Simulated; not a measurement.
# Sc2NF2 monolayer: phonons and vibrational spectra

Aim: the vibrations of Sc2NF2 monolayer, their spectra, and whether the structure is stable.

Program: an electronic-structure code. Level of theory: DFT PBE, scalar-relativistic, plane waves, PAW. Results are calculated unless marked as measured.

Report form: the programs' logs are mostly left out.

## 1. The structure

The cell holds 5 atoms: 1 N, 2 Sc and 2 F. Its edges and angles: a = 3.350 Å, b = 3.350 Å, c = 20.000 Å, α = 90.0°, β = 90.0°, γ = 120.0°. Vacuum lies along c.

Structure file:

```cif
data_structure
_symmetry_space_group_name_H-M 'P 1'
_symmetry_Int_Tables_number 1
_cell_length_a 3.3500
_cell_length_b 3.3500
_cell_length_c 20.0000
_cell_angle_alpha 90.000
_cell_angle_beta 90.000
_cell_angle_gamma 120.000
_cell_volume 194.38
loop_
_atom_site_label
_atom_site_type_symbol
_atom_site_fract_x
_atom_site_fract_y
_atom_site_fract_z
_atom_site_occupancy
N1 N 0.00000 0.00000 0.50000 1
Sc2 Sc 0.33333 0.66667 0.56000 1
Sc3 Sc 0.66667 0.33333 0.44000 1
F4 F 0.66667 0.33333 0.61750 1
F5 F 0.33333 0.66667 0.38250 1
```

## 2. Relaxation

The cell and atoms are relaxed, since residual forces and stress would shift the frequencies.

The program solves this slab on a cell height of its own, 33.2 Å, in place of the one typed.

File input.yaml:

```yaml
crystal:
  lattice:
    - [3.35, 0.0, 0.0]
    - [-1.675, 2.90119, 0.0]
    - [0.0, 0.0, 20.0]
  atoms:
    - { symbol: "N", position: [0.0, 0.0, 0.5] }
    - { symbol: Sc, position: [0.333333, 0.666667, 0.56] }
    - { symbol: Sc, position: [0.666667, 0.333333, 0.44] }
    - { symbol: F, position: [0.666667, 0.333333, 0.6175] }
    - { symbol: F, position: [0.333333, 0.666667, 0.3825] }
  periodic: [true, true, false]
kpoints:
  mp_grid: { grid: [12, 12, 1] }
hamiltonian:
  xc: pbe
scf:
  occupations: { method: gaussian, width: 0.1 }
output:
  forces: true
  stress: true
  eigenvalues: true
  write_density: true
  write_potential: true
  elf: true
  volumetric_format: npy
relax:
  adjacent_minimum: "off"
  f_tol: 0.005
  max_steps: 80
  cell: { stress_2d_tol: 0.02 }
```

Launch:

```sh
$ dft run input.yaml --threads 8 --pin off --max-ram 14336MiB --backend cpu --events-out ev --progress --plain --runs-dir out
```

It took 16 s on 8 threads of Arm Neoverse V2, shared host; peak memory 0.92 GiB; 1.8 min of CPU time.

This run has no spin polarisation although its electron count is odd.

Step by step:

```tsv
step	energy less that of the first step (eV)	largest force component (eV/Å)	volume (Å³)
1	0.0000	0.1007	322.67
2	-0.1670	0.6116	292.01
3	-0.0780	2.0100	286.27
4	-0.2452	0.2493	292.83
5	-0.2534	0.0281	294.58
6	-0.2534	0.0003	294.57
7*	-0.2432	0.0009	294.57
8	-0.2439	0.0011	293.85
9	-0.2439	0.0000	293.80
10*	-0.2434	0.0001	293.80
```

Relaxation steps marked * repeat the geometry before them on a plane-wave basis chosen anew for their cell, so energy and pressure can jump there. Relaxation step 3 was tried and not accepted.

The run keeps the 12 symmetry operations that it works with, so distortions that break them were not tested.

```tsv
cell as run	before	after	change
a (Å)	3.350	3.197	-4.6 %
b (Å)	3.350	3.197	-4.6 %
```

The atoms that moved most (Å, along periodic axes as changes of fractional coordinates times the final cell, across vacuum about the mean position):

```tsv
atom	dx	dy	dz	length
F4	0.000	0.000	0.066	0.066
F5	0.000	0.000	-0.066	0.066
Sc3	0.000	0.000	-0.023	0.023
Sc2	0.000	0.000	0.023	0.023
```

Final coordinates:

```
N Sc F
1.0
     3.19663    0.00000    0.00000
    -1.59831    2.76836    0.00000
     0.00000    0.00000   33.20000
N Sc F
1 2 2
Direct
  0.00000 0.00000 0.30120
  0.33333 0.66667 0.33805
  0.66667 0.33333 0.26436
  0.66667 0.33333 0.37399
  0.33333 0.66667 0.22842
```

This step gave:

- gap on the k-mesh: 0 eV
- area per atom: 1.77 Å²

Electrostatic potential energy in the ac plane at fractional y = 0.333, with atoms of Sc and F within 0.2 Å of it. With pseudopotentials it is smooth inside the atoms' cores, unlike the true potential.

Values in eV, 24 rows by 16 columns, each cell a mean:
```
  0   0   0   0   0   0   0   0   0   0   0   0   0   0   0   0
  0   0   0   0   0   0   0   0   0   0   0   0   0   0   0   0
  0   0   0   0   0   0   0   0   0   0   0   0   0   0   0   0
  0   0   0   0   0   0   0   0   0   0   0   0   0   0   0   0
  0   0   0   0   0   0   0   0   0   0   0   0   0   0   0   0
  0   0   0   0   0   0   0   0   0   0   0   0   0   0   0   0
  0   0   0   0   0   0   0   0   0   0   0   0   0   0   0   0
  0   0   0   0   0   0   0   0   0   0   0   0   0   0   0   0
  0   0   0   0   0   0   0   0   0   0   0   0   0   0   0   0
  0   0   0   0   0   0   0   0   0   0   0   0   0   0   0   0
  0   0   0   0   0   0   0   0   0   0   0   0   0   0   0   0
  0   0   0   0   0   0   0   0   0   0   0   0   0   0   0   0
  0   0   0   0   0   0   0   0   0   0   0   0   0   0   0   0
  0   0   0   0   0   0   0   0   0   0   0   0   0   0   0   0
 -2  -2  -2  -2  -2  -2  -1  -3 -10 -13 -14 -14 -13 -11  -5  -1
-10 -12 -13 -14 -13 -11  -8  -8 -11 -13 -14 -14 -13 -12  -8  -7
 -6  -7  -8  -8  -8  -7  -6  -6  -6  -7  -8  -8  -7  -7  -6  -6
-10  -7  -5  -5  -6  -9 -15 -22 -25 -25 -25 -25 -25 -25 -23 -17
 -4  -3  -3  -3  -3  -4  -5  -6  -9 -10 -11 -11 -11  -9  -7  -5
  0   0   0   0   0   0   0   0   0   0  -1  -1  -1   0   0   0
  0   0   0   0   0   0   0   0   0   0   0   0   0   0   0   0
  0   0   0   0   0   0   0   0   0   0   0   0   0   0   0   0
  0   0   0   0   0   0   0   0   0   0   0   0   0   0   0   0
  0   0   0   0   0   0   0   0   0   0   0   0   0   0   0   0
```
Columns run along a (3.2 Å; values clipped at the 3rd and 97th percentile), rows up along c (33.2 Å). Atoms in or near the plane, at fractional coordinates: Sc at (0.67, 0.26), F at (0.67, 0.37).

ELF in the ac plane at fractional y = 0.333, with atoms of Sc and F within 0.2 Å of it. It is the smooth field of the valence electrons, not physical close to the nuclei.

Ten even steps from '0' (0.00) to '9' (0.67), each cell a mean:
```
0000000000000000
0000000000000000
0000000000000000
0000000000000000
0000000000000000
0000000000000000
0000000000000000
0000000000000000
0000000000000000
0000000000000000
0000000000000000
0000000000000000
0000000000000000
0000000000000000
3100025899999986
1122212467777753
5667654322222224
1234312699768983
3677642112332211
0111100000000000
0000000000000000
0000000000000000
0000000000000000
0000000000000000
```
Columns run along a (3.2 Å), rows up along c (33.2 Å). Atoms in or near the plane, at fractional coordinates: Sc at (0.67, 0.26), F at (0.67, 0.37).

Valence density in the ac plane at fractional y = 0.333, with atoms of Sc and F within 0.2 Å of it. It is the smooth field of the valence electrons, not physical close to the nuclei.

Ten steps, logarithmic in the rise over the least value, from '0' (0.00 × 1e0 e/Å³) to '9' (5.47 × 1e0 e/Å³), each cell a mean:
```
0000000000000000
0000000000000000
0000000000000000
0000000000000000
0000000000000000
0000000000000000
0000000000000000
0000000000000000
0000000000000000
0000000000000000
0000000000000000
0000000000000000
0000000000000000
0000000000000000
2100112468998753
3344433467888653
4444443333333333
3333334689999875
2333332234444322
0000000000000000
0000000000000000
0000000000000000
0000000000000000
0000000000000000
```
Columns run along a (3.2 Å), rows up along c (33.2 Å). Atoms in or near the plane, at fractional coordinates: Sc at (0.67, 0.26), F at (0.67, 0.37).

## 3. Relaxing to small forces for the phonons

Phonons need a cell at rest on their own settings, so the relaxation is repeated with tight tolerances on forces and stress on the k mesh and occupations of the first response run.

input.yaml, the sections that differ from step 2:

```yaml
crystal:
  lattice:
    - [3.1966253845, 0.0, 0.0]
    - [-1.5983126922, 2.7683587893, 0.0]
    - [0.0, 0.0, 33.2]
  atoms:
    - { symbol: "N", position: [0.0, 0.0, 0.3012048193] }
    - { symbol: Sc, position: [0.3333333333, 0.6666666667, 0.3380517194] }
    - { symbol: Sc, position: [0.6666666667, 0.3333333333, 0.2643579191] }
    - { symbol: F, position: [0.6666666667, 0.3333333333, 0.3739852467] }
    - { symbol: F, position: [0.3333333333, 0.6666666667, 0.2284243919] }
  periodic: [true, true, false]
scf:
  occupations: { method: methfessel_paxton, width: 0.15 }
relax:
  adjacent_minimum: "off"
  f_tol: 0.001
  max_steps: 60
  cell: { stress_2d_tol: 0.002 }
# kpoints, hamiltonian, output: as in step 2
```

It took 6.3 s on 8 threads; peak memory 0.9 GiB.

Little changed from the start: no atom moved by 0.005 Å and no cell edge by 0.1 %.

This step gave:

* area per atom: 1.769 Å²

Electrostatic potential energy in the ac plane at fractional y = 0.333, with atoms of Sc and F within 0.2 Å of it. With pseudopotentials it is smooth inside the atoms' cores, unlike the true potential.

Ten even steps from '_' (-25 eV) to '@' (0 eV), each cell a mean:
```
@@@@@@@@@@@@@@@@@@@@@@@@@@@@@@@@
@@@@@@@@@@@@@@@@@@@@@@@@@@@@@@@@
@@@@@@@@@@@@@@@@@@@@@@@@@@@@@@@@
@@@@@@@@@@@@@@@@@@@@@@@@@@@@@@@@
@@@@@@@@@@@@@@@@@@@@@@@@@@@@@@@@
@@@@@@@@@@@@@@@@@@@@@@@@@@@@@@@@
@@@@@@@@@@@@@@@@@@@@@@@@@@@@@@@@
@@@@@@@@@@@@@@@@@@@@@@@@@@@@@@@@
@@@@@@@@@@@@@@@@@@@@@@@@@@@@@@@@
@@@@@@@@@@@@@@@@@@@@@@@@@@@@@@@@
@@@@@@@@@@@@@@@@@@@@@@@@@@@@@@@@
@@@@@@@@@@@@@@@@@@@@@@@@@@@@@@@@
@@@@@@@@@@@@@@@@@@@@@@@@@@@@@@@@
@@@@@@@@@@@@@@@@@@@@@@@@@@@@@@@@
@@@@@@@@@@@@@@%%**++======++##@@
**++====++++****++========++**##
####******##########****########
++##%%%%##**==..______________--
%%%%%%%%%%%%%%##**++++++++**####
@@@@@@@@@@@@@@@@@@@@@@@@@@@@@@@@
@@@@@@@@@@@@@@@@@@@@@@@@@@@@@@@@
@@@@@@@@@@@@@@@@@@@@@@@@@@@@@@@@
@@@@@@@@@@@@@@@@@@@@@@@@@@@@@@@@
@@@@@@@@@@@@@@@@@@@@@@@@@@@@@@@@
```
Columns run along a (3.2 Å; values clipped at the 3rd and 97th percentile), rows up along c (33.2 Å). Atoms in or near the plane, at fractional coordinates: Sc at (0.67, 0.26), F at (0.67, 0.37).

ELF in the ac plane at fractional y = 0.333, with atoms of Sc and F within 0.2 Å of it. It is the smooth field of the valence electrons, not physical close to the nuclei.

Ten even steps from '0' (0.00) to '9' (0.67), each cell a mean:
```
0000000000000000
0000000000000000
0000000000000000
0000000000000000
0000000000000000
0000000000000000
0000000000000000
0000000000000000
0000000000000000
0000000000000000
0000000000000000
0000000000000000
0000000000000000
0000000000000000
3100025899999986
1122212467777753
5667654322222224
1234312699768983
3677642112332211
0111100000000000
0000000000000000
0000000000000000
0000000000000000
0000000000000000
```
Columns run along a (3.2 Å), rows up along c (33.2 Å). Atoms in or near the plane, at fractional coordinates: Sc at (0.67, 0.26), F at (0.67, 0.37).

Valence density in the ac plane at fractional y = 0.333, with atoms of Sc and F within 0.2 Å of it. It is the smooth field of the valence electrons, not physical close to the nuclei.

Ten steps, logarithmic in the rise over the least value, from '_' (0.00 × 1e0 e/Å³) to '@' (5.47 × 1e0 e/Å³), each cell a mean:
```
________________________________
________________________________
________________________________
________________________________
________________________________
________________________________
________________________________
________________________________
________________________________
________________________________
________________________________
________________________________
________________________________
________________________________
::..____....::==**%%@@@@%%##++--
----======----==**##%%%%%%**++--
============--------------------
------------==**%%@@@@@@@@%%##++
::----------::::--========--::::
________________________________
________________________________
________________________________
________________________________
________________________________
```
Columns run along a (3.2 Å), rows up along c (33.2 Å). Atoms in or near the plane, at fractional coordinates: Sc at (0.67, 0.26), F at (0.67, 0.37).

The largest force component left is 0.095 meV/Å, within the tolerances set.

## 4. Linear response at the zone centre

The zone centre comes first: it holds the modes that light can see, as far as symmetry allows. No field response is asked, since the mesh shows no gap.

File input.yaml:

```yaml
crystal:
  lattice:
    - [3.1962044448, 0.0, 0.0]
    - [-1.5981022224, 2.7679942449, 0.0]
    - [0.0, 0.0, 33.2]
  atoms:
    - { symbol: "N", position: [0.0, 0.0, 0.3012048193] }
    - { symbol: Sc, position: [0.3333333333, 0.6666666667, 0.3380557004] }
    - { symbol: Sc, position: [0.6666666667, 0.3333333333, 0.2643539381] }
    - { symbol: F, position: [0.6666666667, 0.3333333333, 0.3739927881] }
    - { symbol: F, position: [0.3333333333, 0.6666666667, 0.2284168505] }
  periodic: [true, true, false]
kpoints:
  mp_grid: { grid: [12, 12, 1] }
hamiltonian:
  xc: pbe
scf:
  occupations: { method: methfessel_paxton, width: 0.15 }
output:
  eigenvalues: true
phonons:
  method: dfpt
```

The job ended after 48 s (8 threads; peak memory 1.7 GiB).

Numbers from this step:

```
sum-rule residual before enforcement                    : 5.26e-5 eV/Å²
point group                                             : -3m
highest optical mode at the zone centre (no LO-TO term) : 547.4 cm⁻¹
lowest optical zone-centre mode                         : 167.9 cm⁻¹
```

Patterns of degenerate modes are one choice out of their space. Modes at Γ, with each element's share of the kinetic energy:

```tsv
mode	frequency (cm⁻¹)	symmetry	N %	Sc %	F %
1	0.0	acoustic	10	63	27
2	0.0	acoustic	10	63	27
3	0.0	acoustic	10	63	27
4	167.9	Eg	0	52	48
5	167.9	Eg	0	52	48
6	262.8	A1g	0	41	59
7	274.4	Eu	3	24	73
8	274.4	Eu	3	24	73
9	278.1	Eg	0	48	52
10	278.1	Eg	0	48	52
11	424.0	A2u	20	13	67
12	487.6	A1g	0	59	41
13	504.3	Eu	87	12	0
14	504.3	Eu	87	12	0
15	547.4	A2u	70	24	6
```

Displacements in mode 5 (167.9 cm⁻¹), the largest set to 1:
```
N1   0.00  0.00  0.00
Sc2  0.66 -0.67  0.00
Sc3 -0.66  0.67  0.00
F4   0.98 -1.00  0.00
F5  -0.98  1.00  0.00
```

Displacements in mode 8 (274.4 cm⁻¹), the largest set to 1:
```
N1   0.04 -0.31  0.00
Sc2  0.04 -0.37  0.00
Sc3  0.04 -0.37  0.00
F4  -0.12  1.00  0.00
F5  -0.12  1.00  0.00
```

Before it was imposed, the acoustic sum rule was missed by 5.3e-5 eV/Å². Small misses are needed for a sound result but don't prove that mesh and cutoff are converged. The lowest optical mode is real, 168 cm⁻¹.

## 5. The dispersion

Stability and thermal properties need the whole zone. Linear response on a 6×6×1 q mesh gives force constants as far as a supercell of that size would.

Edit input.yaml of step 4 so:

```diff
@@ -22 +22,10 @@
   method: dfpt
+  qmesh: [6, 6, 1]
+  temperatures: { t_max: 1000, t_step: 50 }
+  qpath:
+    path:
+      - [0.0, 0.0, 0.0]
+      - [0.5, 0.0, 0.0]
+      - [0.33333333, 0.33333333, 0.0]
+      - [0.0, 0.0, 0.0]
+    npoints: 10
```

Run time: 11 min. Hardware: 8 threads; peak memory 2.9 GiB.

This step gave:

| Quantity | Value |
| --- | --- |
| sum-rule residual before enforcement | 7.19e-5 eV/Å² |
| lowest frequency on the path | 0 cm⁻¹ |
| highest frequency on the path or at a solved wavevector | 547.4 cm⁻¹ |
| mean frequency | 307.7 cm⁻¹ |
| lowest mode on the q mesh (acoustic modes at Γ apart) | 56.81 cm⁻¹ |
| zero-point energy per atom | 57.21 meV |
| heat capacity at 300 K | 20.59 J/(mol atoms K) |
| vibrational entropy at 300 K | 19.69 J/(mol atoms K) |
| edges of the widest gap between branches, on path and mesh | 328.6, 355.9 cm⁻¹ |

(Continued in part 2 of 2.)

[Logs are printed without paths, hosts, clocks, repeated set-up lines and the standing remarks that a program may print on its own settings, such as how far it seeks lower states.]

[Hosts, paths, dates, database ids (printed as entryN), source tags and the programs' standing remarks are cut or masked in the printed files.]
